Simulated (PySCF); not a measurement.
Constitutional and geometric isomers with formula C2H3NO. Isolated molecules, 0 K electronic values unless said otherwise. One relaxed conformer stands for each flexible species; it need not be the lowest. Strings in code marks are SMILES.

Computed with PBE-D3(BJ)/def2-TZVP // B3LYP-D3(BJ)/def2-TZVP (PySCF). Delta-SCF ions had no search for a lower state. Excitations are Tamm–Dancoff values on a coarser integration grid. The basis has no diffuse functions, so Rydberg states are missing or too high.

```
species           vertical ionisation energy (Delta-SCF) (eV)  T1 excitation (TDA) (eV)  LUMO (eV)  S1–T1 gap (TDA) (eV)
----------------  -------------------------------------------  ------------------------  ---------  --------------------
`N(=C1\OC1)/[H]`                                        10.26                      5.45      -0.67                  0.75
`N=C=CO`                                                 8.41                      2.63          …                     …
`NC#CO`                                                  8.38                         …      -0.18                  0.27
`NC=C=O`                                                 9.18                      3.03          …                  0.41
```

Question: Complete the blanks.

Answer: 
- `N=C=CO`, LUMO (eV): -1.97
- `N=C=CO`, S1–T1 gap (TDA) (eV): 0.53
- `NC#CO`, T1 excitation (TDA) (eV): 4.48
- `NC=C=O`, LUMO (eV): -2.24
